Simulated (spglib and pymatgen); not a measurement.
Space group I4/mmm (No. 139); a = b = 4.965 Å, c = 23.313 Å, α = β = γ = 90.00°

```csv
atom,site,symmetry,x,y,z
K,4e,4mm,0.0000,0.0000,0.1988
Mg,8g,2mm.,0.0000,0.5000,0.0801
Mg,2b,4/mmm,0.0000,0.0000,0.5000
Sn,2a,4/mmm,0.0000,0.0000,0.0000
Sn,4e,4mm,0.0000,0.0000,0.3590
```

Task: Expand the sites to the full conventional cell.

Result: 20 atoms, in fractional coordinates:

| atom | x | y | z |
|---|---|---|---|
| K | 0.0000 | 0.0000 | 0.1988 |
| K | 0.0000 | 0.0000 | 0.8012 |
| K | 0.5000 | 0.5000 | 0.3012 |
| K | 0.5000 | 0.5000 | 0.6988 |
| Mg | 0.0000 | 0.5000 | 0.0801 |
| Mg | 0.0000 | 0.5000 | 0.4199 |
| Mg | 0.0000 | 0.5000 | 0.5801 |
| Mg | 0.0000 | 0.5000 | 0.9199 |
| Mg | 0.5000 | 0.0000 | 0.0801 |
| Mg | 0.5000 | 0.0000 | 0.4199 |
| Mg | 0.5000 | 0.0000 | 0.5801 |
| Mg | 0.5000 | 0.0000 | 0.9199 |
| Mg | 0.0000 | 0.0000 | 0.5000 |
| Mg | 0.5000 | 0.5000 | 0.0000 |
| Sn | 0.0000 | 0.0000 | 0.0000 |
| Sn | 0.5000 | 0.5000 | 0.5000 |
| Sn | 0.0000 | 0.0000 | 0.3590 |
| Sn | 0.0000 | 0.0000 | 0.6410 |
| Sn | 0.5000 | 0.5000 | 0.1410 |
| Sn | 0.5000 | 0.5000 | 0.8590 |

Structure: Materials Project mp-1087476, relaxed with DFT. Analysis: spglib and pymatgen, 0.01 Å.
